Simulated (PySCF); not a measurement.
Gas-phase reaction: 2 AlF3.NH3 + 6 H = 2 AlH3.NH3 + 3 F2

Method: PySCF energies plus ideal-gas RRHO corrections (1 bar). † marks an energy on the PBE0/def2-TZVP geometry and frequencies; other levels use their own. MP2 and CCSD(T) freeze the core. 6-31G* has spherical d functions here. Open shells (unrestricted): H (multiplicity 2); the rest are closed-shell singlets. B3LYP is the form with VWN-RPA correlation. Adducts (AlF3.NH3, AlH3.NH3) have no counterpoise correction, and HF, PBE, BLYP, B3LYP and PBE0 lack dispersion. AlF3.NH3, AlH3.NH3: computed as isolated molecules; such fragments, hydroxides, amides, oligomers or adducts are transient or little studied in the gas. MP2 isn't extrapolated to the basis-set limit; its ΔH°(298 K) is 1611.8 kJ in def2-SVP and 1631.9 kJ in def2-TZVPP. CCSD(T) isn't extrapolated to the basis-set limit; its ΔH°(298 K) is 1418.8 kJ in def2-SVP and 1439.4 kJ in def2-TZVPP. The harmonic model lacks anharmonicity and excited electronic states, which grow with temperature; levels with a mode under 35 cm⁻¹ are left out. Soft modes under 120 cm⁻¹ make the harmonic entropy rough for AlF3.NH3.

| level | ΔE electronic, kJ | ΔH°(298 K), kJ | ΔS°(298 K), J/K | ΔG°(1200 K), kJ |
|---|---|---|---|---|
| B3LYP/6-31G* | 1240 | 1299 | -234 | 1631 |
| CCSD(T)/def2-SVP† | 1359 | 1419 | -244 | 1763 |
| MP2/def2-SVP† | 1552 | 1612 | -244 | 1956 |
| PBE/def2-TZVP† | 1279 | 1338 | -244 | 1682 |
| PBE0/def2-QZVP† | 1396 | 1456 | -244 | 1800 |
| PBE0/def2-SVP† | 1331 | 1391 | -244 | 1735 |
| LDA/def2-TZVP† | 1248 | 1308 | -244 | 1652 |
| ωB97M-V/def2-TZVP† | 1364 | 1423 | -244 | 1767 |
ΔH° is lowest at B3LYP/6-31G* and highest at MP2/def2-SVP†. No reference value is set beside these.
